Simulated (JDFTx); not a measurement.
An input for a modified build of JDFTx (Co(111), CANDLE, water, 1 M KF; bohr, hartree) and the course of its log:

```
lattice \
  4.6946188891 2.3473094351 0.0000000000 \
  0.0000000000 4.0656592077 0.0000000000 \
  0.0000000000 0.0000000000 41.7629473542
coords-type Lattice
ion Co 0.0000000000 0.0000000000 -0.1376749190 0
ion Co 0.3333333333 0.3333333333 -0.0458916400 0
ion Co 0.6666666667 0.6666666667 0.0458916400 0
ion Co 0.0000000000 0.0000000000 0.1376749190 0
ion-species pseudo/co_pbe_v1.2.upf
elec-cutoff 20 100
elec-ex-corr gga-PBE
coulomb-interaction Slab 001
coulomb-truncation-embed 0 0 0
kpoint-folding 12 12 1
elec-smearing Fermi 0.004
elec-n-bands 53
spintype z-spin
elec-initial-magnetization 6.8 no
initial-magnetic-moments Co 1.7 1.7 1.7 1.7
electronic-scf nIterations 100 energyDiffThreshold 1e-08 mixFraction 0.3
fluid LinearPCM
pcm-variant CANDLE
fluid-solvent H2O
fluid-cation K+ 1
fluid-anion F- 1
fluid-minimize nIterations 400 knormThreshold 1e-11
wavefunction read vac.wfns
elec-initial-eigenvals vac.eigenvals
dump-name f0.$VAR
dump End State Ecomponents EigStats BandEigs Forces ElecDensity IonicPositions Fillings Kpoints Dtot FluidDebug BoundCharge FluidDensity
```

```
[one cycle in 5 is shown, and the last three; fluid-solver lines are left out]
	FillingsUpdate:  mu: -0.176897919  nElectrons: 68.000000  magneticMoment: [ Abs: 7.64858  Tot: +6.91827 ]
SCF: Cycle:  0   F: -594.750353845911491   dF: +3.982e-06   |Residual|: 1.671e-03   |deigs|: 1.222e-04
	FillingsUpdate:  mu: -0.175090471  nElectrons: 68.000000  magneticMoment: [ Abs: 7.64541  Tot: +6.91755 ]
SCF: Cycle:  5   F: -594.750373651138830   dF: -2.254e-06   |Residual|: 4.127e-04   |deigs|: 2.068e-04
	FillingsUpdate:  mu: -0.174190950  nElectrons: 68.000000  magneticMoment: [ Abs: 7.64641  Tot: +6.91715 ]
SCF: Cycle: 10   F: -594.750374881462676   dF: -1.852e-07   |Residual|: 1.119e-04   |deigs|: 1.403e-04
	FillingsUpdate:  mu: -0.174146634  nElectrons: 68.000000  magneticMoment: [ Abs: 7.64666  Tot: +6.91723 ]
SCF: Cycle: 15   F: -594.750374858102305   dF: +1.045e-07   |Residual|: 1.365e-04   |deigs|: 2.232e-04
	FillingsUpdate:  mu: -0.174079912  nElectrons: 68.000000  magneticMoment: [ Abs: 7.64661  Tot: +6.91732 ]
SCF: Cycle: 20   F: -594.750374931430997   dF: +1.022e-09   |Residual|: 7.496e-05   |deigs|: 6.205e-05
	FillingsUpdate:  mu: -0.174113371  nElectrons: 68.000000  magneticMoment: [ Abs: 7.64662  Tot: +6.91735 ]
SCF: Cycle: 25   F: -594.750374928266865   dF: +3.904e-08   |Residual|: 7.298e-05   |deigs|: 2.976e-05
	FillingsUpdate:  mu: -0.174090638  nElectrons: 68.000000  magneticMoment: [ Abs: 7.64661  Tot: +6.91735 ]
SCF: Cycle: 30   F: -594.750374956037831   dF: +1.127e-08   |Residual|: 5.097e-05   |deigs|: 1.344e-05
	FillingsUpdate:  mu: -0.174095829  nElectrons: 68.000000  magneticMoment: [ Abs: 7.64661  Tot: +6.91735 ]
SCF: Cycle: 35   F: -594.750374968040774   dF: -4.078e-08   |Residual|: 3.007e-05   |deigs|: 9.032e-06
	FillingsUpdate:  mu: -0.174083878  nElectrons: 68.000000  magneticMoment: [ Abs: 7.64661  Tot: +6.91735 ]
SCF: Cycle: 40   F: -594.750374971300630   dF: -2.768e-08   |Residual|: 8.775e-06   |deigs|: 1.180e-05
	FillingsUpdate:  mu: -0.174083447  nElectrons: 68.000000  magneticMoment: [ Abs: 7.64661  Tot: +6.91735 ]
SCF: Cycle: 45   F: -594.750374971485485   dF: -2.412e-08   |Residual|: 9.583e-06   |deigs|: 1.661e-05
	FillingsUpdate:  mu: -0.174097024  nElectrons: 68.000000  magneticMoment: [ Abs: 7.64661  Tot: +6.91735 ]
SCF: Cycle: 50   F: -594.750374968860797   dF: -4.578e-08   |Residual|: 2.519e-05   |deigs|: 9.949e-06
	FillingsUpdate:  mu: -0.174085663  nElectrons: 68.000000  magneticMoment: [ Abs: 7.64661  Tot: +6.91735 ]
SCF: Cycle: 55   F: -594.750374969858171   dF: -2.579e-08   |Residual|: 2.588e-05   |deigs|: 1.539e-05
	FillingsUpdate:  mu: -0.174093976  nElectrons: 68.000000  magneticMoment: [ Abs: 7.64661  Tot: +6.91735 ]
SCF: Cycle: 60   F: -594.750374963425998   dF: -1.130e-08   |Residual|: 5.726e-05   |deigs|: 3.041e-05
	FillingsUpdate:  mu: -0.174085300  nElectrons: 68.000000  magneticMoment: [ Abs: 7.64661  Tot: +6.91735 ]
SCF: Cycle: 65   F: -594.750374965539208   dF: -1.128e-08   |Residual|: 4.065e-05   |deigs|: 2.595e-05
	FillingsUpdate:  mu: -0.174086319  nElectrons: 68.000000  magneticMoment: [ Abs: 7.64661  Tot: +6.91735 ]
SCF: Cycle: 70   F: -594.750374949879529   dF: +1.616e-08   |Residual|: 5.213e-05   |deigs|: 1.456e-05
	FillingsUpdate:  mu: -0.174082318  nElectrons: 68.000000  magneticMoment: [ Abs: 7.64661  Tot: +6.91735 ]
SCF: Cycle: 75   F: -594.750374970917960   dF: -3.159e-08   |Residual|: 1.364e-05   |deigs|: 2.828e-05
	FillingsUpdate:  mu: -0.174079912  nElectrons: 68.000000  magneticMoment: [ Abs: 7.64661  Tot: +6.91735 ]
SCF: Cycle: 80   F: -594.750374969073050   dF: -2.900e-08   |Residual|: 1.637e-05   |deigs|: 2.626e-05
	FillingsUpdate:  mu: -0.174089628  nElectrons: 68.000000  magneticMoment: [ Abs: 7.64661  Tot: +6.91735 ]
SCF: Cycle: 85   F: -594.750374966243044   dF: +3.725e-09   |Residual|: 2.347e-05   |deigs|: 8.646e-06
	FillingsUpdate:  mu: -0.174088084  nElectrons: 68.000000  magneticMoment: [ Abs: 7.64661  Tot: +6.91735 ]
SCF: Cycle: 90   F: -594.750374965653918   dF: +3.413e-09   |Residual|: 2.313e-05   |deigs|: 1.053e-05
	FillingsUpdate:  mu: -0.174088289  nElectrons: 68.000000  magneticMoment: [ Abs: 7.64661  Tot: +6.91735 ]
SCF: Cycle: 95   F: -594.750374965697006   dF: +3.954e-09   |Residual|: 2.451e-05   |deigs|: 9.804e-06
	FillingsUpdate:  mu: -0.174087882  nElectrons: 68.000000  magneticMoment: [ Abs: 7.64661  Tot: +6.91735 ]
SCF: Cycle: 97   F: -594.750374960419663   dF: -5.967e-09   |Residual|: 5.837e-05   |deigs|: 2.602e-05
	FillingsUpdate:  mu: -0.174128331  nElectrons: 68.000000  magneticMoment: [ Abs: 7.64661  Tot: +6.91735 ]
SCF: Cycle: 98   F: -594.750374881637867   dF: +7.878e-08   |Residual|: 1.126e-04   |deigs|: 3.834e-05
	FillingsUpdate:  mu: -0.174099073  nElectrons: 68.000000  magneticMoment: [ Abs: 7.64661  Tot: +6.91735 ]
SCF: Cycle: 99   F: -594.750374968619894   dF: -8.698e-08   |Residual|: 2.984e-05   |deigs|: 2.776e-05
SCF: None of the convergence criteria satisfied after 100 iterations.
IonicMinimize: Iter:   0  F: -594.750374968619894  |grad|_K:  0.000e+00
IonicMinimize: Converged (|grad|_K<1.000000e-04).
```

This run gave no converged result. The loop ran out of cycles short of its threshold. It has stalled and not diverged: the last ten energies span 9e-08 Ha, so the total is near its end, but levels, forces and charges aren't shown converged.
